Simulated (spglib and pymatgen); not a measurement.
Space group Fm-3m (No. 225); a = b = c = 4.9892 Å, α = β = γ = 90.00°

```json
[
 {"atom": "Lu", "site": "4a", "symmetry": "m-3m", "x": "0.0000", "y": "0.0000", "z": "0.0000"},
 {"atom": "H", "site": "8c", "symmetry": "-43m", "x": "0.2500", "y": "0.2500", "z": "0.2500"}
]
```

Task: Which lines does a powder of this crystal give with Cu Kα radiation (λ = 1.54184 Å)?

Result: Simulated powder pattern, Cu Kα, λ = 1.54184 Å (kinematic, ideal powder, no thermal factors, no anomalous dispersion; the 30 strongest lines at most, above 1 %, up to 2θ = 90°):

| 2θ (°) | d (Å) | I/Imax (%) | hkl |
|---|---|---|---|
| 31.05 | 2.881 | 100 | (111) |
| 36.00 | 2.495 | 49 | (200) |
| 51.83 | 1.764 | 38 | (220) |
| 61.66 | 1.504 | 44 | (311) |
| 64.72 | 1.440 | 13 | (222) |
| 76.35 | 1.247 | 6.1 | (400) |
| 84.68 | 1.145 | 19 | (331) |
| 87.42 | 1.116 | 17 | (420) |

Coordinates from mp-24288 of the Materials Project (computed, not measured). Worked out with spglib and pymatgen to 0.01 Å.
